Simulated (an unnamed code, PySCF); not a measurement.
Process, species as SMILES: C[Si](N)(N)N -> C[Si](N)N + [NH2] (NH2) (the N-Si bond at the site shown breaks; other sites are not compared here)
Each molecule is optimised on its own at B3LYP-D3(BJ)/def2-TZVP (unnamed code), one conformer each, not searched for the lowest. Frequencies are from the unnamed code or PySCF.

Property: bond dissociation energy (enthalpy at 298 K, with B3LYP-D3(BJ) rigid-rotor harmonic-oscillator terms), in kcal/mol. Valence correlation only, unless marked. UHF or UKS for open shells. No spin-orbit coupling. Non-relativistic. CBS marks a two-point X^-3 extrapolation of the correlation energy; Hartree-Fock from the larger set. [CCSD(T)-MP2]/basis is that difference in the basis named.

| level | program | bond dissociation energy (kcal/mol) |
|---|---|---|
| r2SCAN-D3(BJ)/def2-TZVPD | unnamed code + dftd3 | 104.6 |
| B3LYP-D4/def2-TZVPD | unnamed code + dftd4 | 106.1 |
| PBE0/6-31G* | unnamed code | ? |
| PBE0-D3(BJ)/def2-TZVPD | unnamed code + dftd3 | ? |
| CAM-B3LYP-D4/def2-TZVPD | unnamed code + dftd4 | ? |
| B2GP-PLYP-D3(BJ)/def2-TZVPD | unnamed code + dftd3 | ? |
| CCSD/6-31G* | unnamed code | 103.1 |
| RI-MP2/CBS(cc-pV(T+d)Z,cc-pV(Q+d)Z)+[CCSD(T)-MP2]/cc-pV(T+d)Z | unnamed code | 113.9 |

What belongs in the gaps?


- PBE0/6-31G*, bond dissociation energy (kcal/mol): 104.9
- PBE0-D3(BJ)/def2-TZVPD, bond dissociation energy (kcal/mol): 106.9
- CAM-B3LYP-D4/def2-TZVPD, bond dissociation energy (kcal/mol): 109.4
- B2GP-PLYP-D3(BJ)/def2-TZVPD, bond dissociation energy (kcal/mol): 110.3
